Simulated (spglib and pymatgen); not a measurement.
An unreduced description of a crystal follows.

```
Cs2RbLuCl6
1.0
   11.46666     0.00000     0.00000
   11.46666     5.73333     5.73333
    5.73333     5.73333    11.46666
Cl Cs Lu Rb
6 2 1 1
Cartesian
 14.88034   3.40795   6.26836
 12.29564   5.99265   6.26836
  9.14701   5.99265   9.41699
 14.88034   5.99265   8.85306
 17.46504   5.99265   6.26836
 20.61367   8.57735  12.00169
 12.01368   3.12598   3.40170
  6.28035   3.12598   3.40170
 14.88034   5.99265   6.26836
 20.61367   5.99265   6.26836
```

Question: Reduce this cell to its standard setting and name the space group.

Answer: Cubic, point group m-3m, Pearson symbol cF40; the primitive cell holds 10 atoms. Sites, in one of the equivalent choices of origin:

Space group Fm-3m (No. 225); a = b = c = 11.467 Å, α = β = γ = 90.00°

```csv
atom,site,symmetry,x,y,z
Cs,8c,-43m,0.2500,0.2500,0.2500
Rb,4b,m-3m,0.5000,0.5000,0.5000
Lu,4a,m-3m,0.0000,0.0000,0.0000
Cl,24e,4m.m,0.0000,0.0000,0.2254
```

The structure is the DFT-relaxed one (GGA, GGA+U or r2SCAN) of Materials Project entry mp-1112515. By spglib and pymatgen, symprec 0.01 Å.
